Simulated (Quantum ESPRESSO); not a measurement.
Input and output of a self-consistent single point for NaI (P1, 2 atoms in the cell) (Quantum ESPRESSO).

Method: LDA (PZ), GBRV 1.5 ultrasoft (LDA) pseudopotentials (plane waves; Quantum ESPRESSO 7.5).

```
CELL_PARAMETERS angstrom
      0.00000     3.21866     3.21866
      3.21866     0.00000     3.21866
      3.21866     3.21866     0.00000
ATOMIC_POSITIONS crystal
  Na 0.99933 0.99897 0.00380
  I  0.50067 0.50103 0.49620
```

Reference input (self-consistent single point, DFT, LDA (PZ), plane waves, GBRV 1.5 ultrasoft (LDA) pseudopotentials): ecutwfc = 40 Ry; ecutrho = 200 Ry; occupations = fixed; potentials = {Na: na_lda_v1.5.uspp.F.UPF, I: i_lda_v1.uspp.F.UPF}; K_POINTS = automatic 7 7 7 0 0 0; nbnd = 14; conv_thr = 1e-08 Ry; mixing_beta = 0.7. This run's input differs from it in these lines:

```diff
@@ -12,4 +12,4 @@
     ntyp = 2
-    ecutwfc = 40
-    ecutrho = 200
+    ecutwfc = 24
+    ecutrho = 120
     occupations = 'fixed'
```

Output, abridged:

```
     Self-consistent Calculation

     iteration #  1     ecut=    24.00 Ry     beta= 0.70

     Threshold (ethr) on eigenvalues was too large:
     Diagonalizing with lowered threshold

     total energy              =    -159.91416160 Ry
     estimated scf accuracy    <       0.02169739 Ry

     iteration #  2     ecut=    24.00 Ry     beta= 0.70

     total energy              =    -159.91964053 Ry
     estimated scf accuracy    <       0.00287116 Ry

     iteration #  3     ecut=    24.00 Ry     beta= 0.70

     total energy              =    -159.92019979 Ry
     estimated scf accuracy    <       0.00009783 Ry

     iteration #  4     ecut=    24.00 Ry     beta= 0.70

     total energy              =    -159.92020926 Ry
     estimated scf accuracy    <       0.00000143 Ry

     iteration #  5     ecut=    24.00 Ry     beta= 0.70

     total energy              =    -159.92021046 Ry
     estimated scf accuracy    <       0.00000004 Ry

     iteration #  6     ecut=    24.00 Ry     beta= 0.70
     End of self-consistent calculation

     Number of k-points >= 100: set verbosity='high' to print the bands.

     highest occupied, lowest unoccupied level (ev):     1.5991    4.9660

!    total energy              =    -159.92021048 Ry
     estimated scf accuracy    <          5.0E-09 Ry

     convergence has been achieved in   6 iterations

     Forces acting on atoms (cartesian axes, Ry/au):

     atom    1 type  1   force =    -0.00052543   -0.00059696    0.00032191
     atom    2 type  2   force =     0.00052543    0.00059696   -0.00032191

     Total force =     0.001213     Total SCF correction =     0.000008

          total   stress  (Ry/bohr**3)                   (kbar)     P=     -185.62
  -0.00126174  -0.00000007   0.00000004         -185.61       -0.01        0.01
  -0.00000007  -0.00126163   0.00000004           -0.01     -185.59        0.01
   0.00000004   0.00000004  -0.00126199            0.01        0.01     -185.65

   JOB DONE.
```

The run converged in 6 iterations. Against the reference run the free energy goes up by 601 meV/atom, the pressure goes from -1.39 to -18.56 GPa, the largest force hardly changes (0.023 to 0.022 eV/Å) and the gap on the mesh moves little (3.370 to 3.367 eV).

The starting cell comes from a database of computed structures (which also holds hypothetical and non-ambient phases and stackings), without a prior relaxation at this level. Its atoms were displaced at random from the sites of space group no. 225. Spin-orbit coupling is off. At the lowered cutoff the pressure carries the error of an incomplete plane-wave basis.
